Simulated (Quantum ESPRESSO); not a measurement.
# Quadrupole interaction in K3BiCl6

```
CELL_PARAMETERS angstrom
      0.00000     5.62050     5.62050
      5.62050     0.00000     5.62050
      5.62050     5.62050     0.00000
ATOMIC_POSITIONS crystal
  K  0.75000 0.75000 0.75000
  K  0.25000 0.25000 0.25000
  K  0.50000 0.50000 0.50000
  Bi 0.00000 0.00000 0.00000
  Cl 0.76082 0.23918 0.23918
  Cl 0.23918 0.76082 0.76082
  Cl 0.23918 0.76082 0.23918
  Cl 0.76082 0.23918 0.76082
  Cl 0.23918 0.23918 0.76082
  Cl 0.76082 0.76082 0.23918
```
The cell comes from the Materials Project (a computed structure). It is K3BiCl6 in Fm-3m; whether this form has been observed was not checked. Stability against distortions was not tested.

Convention: |Vzz| is the largest principal value, η_Q = (Vxx − Vyy)/Vzz, |C_Q| = |eQVzz/h|. Cores are frozen. Against all-electron runs on small test molecules, this scheme's |Vzz| missed by −3 to −9 % on Cl. Static lattice: thermal averaging is not included.

Quadrupole moments taken as inputs (sizes, barn, from the tables of PySCF and pymatgen): ³⁹K 0.0585, ²⁰⁹Bi 0.516, ³⁵Cl 0.0817.

Q: What do the calculations give at each independent site (field gradients by PBE PAW (JTH datasets; density from pw.x of a modified build of Quantum ESPRESSO, gradients reconstructed from it by a script), 25 Ha, k-mesh 4×4×4 through Γ)?

A: 
```
site                          site symmetry  Vzz (a.u.)   η_Q  ∣C_Q∣ (MHz)
----------------------------  -------------  ----------  ----  -----------
K1 (atoms 1, 2)                        -43m           0     –      0 (³⁹K)
K2 (atom 3)                            m-3m           0     –      0 (³⁹K)
Bi (atom 4)                            m-3m           0     –    0 (²⁰⁹Bi)
Cl (atoms 5, 6, 7, 8, 9, 10)            4mm       0.803  0.00  15.4 (³⁵Cl)
```
